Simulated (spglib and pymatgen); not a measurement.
A powder of CuBi(PSe3)2 is trigonal.

Simulated powder pattern, Mo Kα, λ = 0.71073 Å (kinematic, ideal powder, no thermal factors, no anomalous dispersion; the 18 strongest lines at most, above 1 %, up to 2θ = 45°):

```tsv
2θ (°)	I/Imax (%)
5.53	68
7.63	13
10.94	27
13.53	100
14.53	15
15.59	19
16.61	58
20.67	11
20.77	30
21.46	34
22.18	14
23.51	10
25.45	15
27.26	12
29.45	10
31.10	16
33.53	11
34.95	11
```

Question: What lattice and cell parameters give these lines?

Answer: Centring P, a = 6.6123 Å, b = 6.6123 Å, c = 14.7377 Å, α = 90.00°, β = 90.00°, γ = 120.00°. Lines: 5.53° (0002), 7.63° (1 0 -1 1), 10.94° (1 0 -1 3), 13.53° (2 -1 -1 2)+(1 1 -2 2), 14.53° (2 0 -2 1), 15.59° (1 0 -1 5), 16.61° (2 -1 -1 4)+(1 1 -2 4), 20.67° (2 1 -3 3)+(3 -1 -2 3), 20.77° (1 1 -2 6)+(2 -1 -1 6), 21.46° (3 0 -3 0), 22.18° (3 0 -3 2), 23.51° (3 -1 -2 5)+(2 1 -3 5), 25.45° (2 2 -4 2)+(4 -2 -2 2), 27.26° (2 2 -4 4)+(4 -2 -2 4), 29.45° (3 1 -4 5)+(4 -1 -3 5), 31.10° (3 0 -3 8), 33.53° (5 -1 -4 2)+(4 1 -5 2), 34.95° (5 -1 -4 4)+(4 1 -5 4). The structure behind the pattern has space group P-31c (No. 163); the lines alone need not fix it.

The structure is the DFT-relaxed one (GGA, GGA+U or r2SCAN) of Materials Project entry mp-569715. Worked out with spglib and pymatgen to 0.01 Å.
